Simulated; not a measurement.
**Worked example: self-consistent single point of CaCl2 (I4_1/amd, 6 atoms in the cell) in the unnamed code**

Method: PBE (plane waves, PAW; the unnamed code).

This input was run:

Input for the unnamed code:
```yaml
crystal:
  lattice:
    - [-2.698886, 2.698886, 6.783938]
    - [2.698886, -2.698886, 6.783938]
    - [2.698886, 2.698886, -6.783938]
  atoms:
    - { symbol: Ca, position: [0.500000, 0.500000, 0.000000] }
    - { symbol: Ca, position: [0.250000, 0.750000, 0.500000] }
    - { symbol: Cl, position: [0.291900, 0.291900, 0.000000] }
    - { symbol: Cl, position: [0.041900, 0.541900, 0.500000] }
    - { symbol: Cl, position: [0.458100, 0.958100, 0.500000] }
    - { symbol: Cl, position: [0.708100, 0.708100, 0.000000] }
kpoints:
  mp_grid: { grid: [6, 6, 6] }
hamiltonian:
  xc: pbe
  pseudopotentials: { kind: paw }
scf:
  occupations: { method: cold, width: 0.0147 Ry }
output:
  forces: true
  eigenvalues: true
  stress: true
```

Output, abridged:

```
WARN basis.ecutwfc = 420 eV, the default
WARN dft: RAYON_NUM_THREADS=1 ignored (pool sized by the plan → 1); use --threads N
basis.fft_grid_basis auto: the FFT boxes are laid along the combinations [[1, 0, 1], [0, 1, 1], [0, 0, 1]] of the cell's own vectors, 5.398, 5.398 and 7.784 Å …
Pseudopotentials: kind: paw
Pseudopotential: Ca, paw, valence charge 10
Pseudopotential: Cl, paw, valence charge 7
Crystal: 6 atoms, lattice volume = 197.656 Å³
Basis set: ecut = 420 eV, 3863 PW (Γ), FFT grids on a1+a3, a2+a3, a3, exchange–correlation on 80×80×108 points (8 copies of the dense FFT grid, shifted against one another)
Bands: 30, of which v1, the nominal top of the filled ones, is band 24 counted from 1 (23 counted from 0)
Symmetry: 16 space group operations
Space group: I41/amd (ITA 141), of the structure as read, at distance tolerance 5.8e-5 Å
k-points: 30 of 216
Initial density: superposition of atomic densities (neutral atoms: chi_scale 0, normalization atom), corrected by the library's trained network
Initial wavefunctions: pseudopotential atomic-orbital guess
Eigensolver: davidson
Functional: x = pbe(κ = 0.804, μ = 0.2195149727645171), c = pbe(β = 0.06672455060314922)
SCF iter   1: F=—  HF=-7966.099514 eV  |F-HF|=—  |Δ(HF+E_count)|=         —  Δρ=4.82e-4  dr2=3.05e-4  ethr=1.77e-3  ⟨swp⟩=9.8  Hψ=5074  notcnv=0
all-band conjugate gradients solve this SCF's bands
preconditioner: auto → Resta (q_TF=auto, 2.155 Å⁻¹)
SCF iter   2: F=—  HF=-7966.101176 eV  |F-HF|=—  |Δ(HF+E_count)|=   1.66e-3  S|Δr|=    0.00e0  Δρ=3.74e-4  dr2=3.84e-4  ethr=6.35e-7  ⟨swp⟩=3.7  Hψ=2316  notcnv=0
SCF iter   3: F=—  HF=-7966.101203 eV  |F-HF|=—  |Δ(HF+E_count)|=   2.74e-5  S|Δr|=    0.00e0  Δρ=1.97e-4  dr2=8.91e-5  ethr=6.35e-7  ⟨swp⟩=2.3  Hψ=1312  notcnv=0
SCF iter   4: F=—  HF=-7966.101379 eV  |F-HF|=—  |Δ(HF+E_count)|=   1.75e-4  S|Δr|=    0.00e0  Δρ=5.90e-5  dr2=9.26e-6  ethr=1.86e-7  ⟨swp⟩=2.3  Hψ=1445  notcnv=0
SCF iter   5: F=—  HF=-7966.101383 eV  |F-HF|=—  |Δ(HF+E_count)|=   4.06e-6  S|Δr|=    0.00e0  Δρ=3.00e-5  dr2=2.93e-6  ethr=1.93e-8  ⟨swp⟩=2.1  Hψ=1068  notcnv=0
SCF iter   6: F=—  HF=-7966.101382 eV  |F-HF|=—  |Δ(HF+E_count)|=   4.42e-7  S|Δr|=    0.00e0  Δρ=1.04e-5  dr2=3.92e-7  ethr=6.09e-9  ⟨swp⟩=2.0  Hψ=1121  notcnv=0
SCF iter   7: F=-7966.101382 eV  HF=-7966.101382 eV  |F-HF|=5.96e-8  |Δ(HF+E_count)|=   1.00e-7  S|Δr|=    0.00e0  Δρ=4.47e-6  dr2=7.45e-8  ethr=2.08e-10  ⟨swp⟩=9.2  Hψ=4273  notcnv=0
SCF 1 converged in 7 iterations: F = -7966.101382 eV  dr2 = 7.45e-8
SCF converged after 7 iterations
Stability not checked (fill_not_monotonic)
Free energy (F): -7966.101382 eV
Harris-Foulkes:  -7966.101382 eV  (|F-HF|=5.96e-8)
Internal energy: -7966.101382 eV  (E = F + TS)
E sigma→0 (E₀):  -7966.101382 eV
Fermi energy:    3.207546 eV
Step filling:    the computed levels leave a gap of 5.6182 eV = 28.1 smearing widths
--- Per-component energies (eV) ---
  E_band       = -498.156424
  E_kinetic    = 1199.937134
  E_local      = -3249.010815  (includes V_loc(G=0)·N_el)
  E_nonlocal   = 240.246625
  E_hartree    = 1129.772543
  E_xc         = -704.525007
  E_vxc        = -832.280678  (∫ρ·V_xc dr)
  E_paw        = -4353.954724  (= ΣΔE_a)
  E_vpaw       = -116.595566  (= ΣTr[D̂ρ^β])
  E_aug_tail   = 0.000347  (compensation charges beyond the density's cutoff)
  E_ewald      = -2228.567485
  E_smearing   = 0.000000  (= −TS)
  E_closure    = 0.000000  (closes the sum)
  Σ components = -7966.101382   (vs F -7966.101382, Δ=0.00e0)
--- Forces (eV/Å), atoms counted from 1 ---
  atom   1  Ca    -0.00000000    -0.00000000     0.00000000
  atom   2  Ca     0.00000000     0.00000000     0.00000000
  atom   3  Cl     0.00000000    -0.00000000     0.05358383
  atom   4  Cl    -0.00000000     0.00000000     0.05358383
  atom   5  Cl     0.00000000    -0.00000000    -0.05358383
  atom   6  Cl    -0.00000000     0.00000000    -0.05358383
  max |Σ_I F_I| component: 2.08e-17 eV/Å
--- Stress (GPa, compression-positive) ---
       -0.203380      -0.000000      -0.000000
       -0.000000      -0.203380       0.000000
       -0.000000       0.000000      -1.181391
  P = ⅓ Tr σ = -0.5294 GPa (-5.294 kbar)
  The stress holds the Pulay correction. Without it, at fixed plane waves, as pw.x and ABINIT print it: P = -0.5324 GPa
--- Band table (eV; the first three rows and the last of 30) ---
  k-point 0: bands = ["-38.1924", "-38.1893", "-19.2368", "-19.2080", "-19.2080", "-19.1982", "-19.1982", "-19.1764", "-12.5562", "-12.2662", "-12.2278", "-12.1187", "-1.4453", "-1.4453", "-1.2377", "-1.0365", "-0.7261", "-0.6931", "-0.6931", [...]
  k-point 1: bands = ["-38.1922", "-38.1895", "-19.2402", "-19.2169", "-19.2131", "-19.2048", "-19.1966", "-19.1762", "-12.4918", "-12.2494", "-12.2034", "-12.1215", "-1.7192", "-1.4206", "-1.2257", "-1.1510", "-0.7009", "-0.5677", "-0.5385", [...]
  k-point 2: bands = ["-38.1914", "-38.1899", "-19.2464", "-19.2340", "-19.2230", "-19.2183", "-19.1916", "-19.1787", "-12.3429", "-12.2084", "-12.1716", "-12.1345", "-1.9989", "-1.5141", "-1.3583", "-1.1769", "-0.8768", "-0.6211", "-0.5839", [...]
  k-point 29: bands = ["-38.1909", "-38.1909", "-19.2105", "-19.2105", "-19.2069", "-19.2069", "-19.1957", "-19.1957", "-12.4217", "-12.4217", "-12.1645", "-12.1645", "-1.4775", "-1.4775", "-1.1189", "-1.1189", "-0.4574", "-0.4574", "-0.4316", [...]
```

The run converged in 7 iterations.

The starting cell was generated: these elements placed on a structure prototype, without a prior relaxation; it need not be a known phase or ordering of this composition. Its lattice was rescaled by a random factor within 2.5 % of one. The unnamed code's pressure includes its estimate of the finite-basis (Pulay) stress.
